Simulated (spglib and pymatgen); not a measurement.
Yb2Cu2O5 in Pna2₁

Space group Pna2₁ (No. 33); a = 10.482 Å, b = 3.493 Å, c = 12.571 Å, α = β = γ = 90.00°

```json
[
 {"atom": "Yb", "site": "4a", "symmetry": "1", "x": "0.0465", "y": "0.1817", "z": "0.1675"},
 {"atom": "Yb", "site": "4a", "symmetry": "1", "x": "0.2039", "y": "0.1769", "z": "0.4999"},
 {"atom": "Cu", "site": "4a", "symmetry": "1", "x": "0.2382", "y": "0.1393", "z": "0.7864"},
 {"atom": "Cu", "site": "4a", "symmetry": "1", "x": "0.0117", "y": "0.3567", "z": "0.8843"},
 {"atom": "O", "site": "4a", "symmetry": "1", "x": "0.4389", "y": "0.1766", "z": "0.0168"},
 {"atom": "O", "site": "4a", "symmetry": "1", "x": "0.0807", "y": "0.3331", "z": "0.7466"},
 {"atom": "O", "site": "4a", "symmetry": "1", "x": "0.1241", "y": "0.3594", "z": "0.3343"},
 {"atom": "O", "site": "4a", "symmetry": "1", "x": "0.1686", "y": "0.1588", "z": "0.9246"},
 {"atom": "O", "site": "4a", "symmetry": "1", "x": "0.1892", "y": "0.6791", "z": "0.1543"}
]
```

Task: Do the factor-group analysis of the Γ-point phonons.

Result: Point group mm2, 36 atoms in the primitive cell, 108 modes. Γ = 27A1 + 27A2 + 27B1 + 27B2. Acoustic: A1 + B1 + B2. IR active: 26A1 + 26B1 + 26B2. Raman active: 26A1 + 27A2 + 26B1 + 26B2. Silent: none. (Labels as in phonopy's character tables, standard setting.)

Structure: Materials Project mp-20205, relaxed with DFT. Analysis: spglib and pymatgen, 0.01 Å.
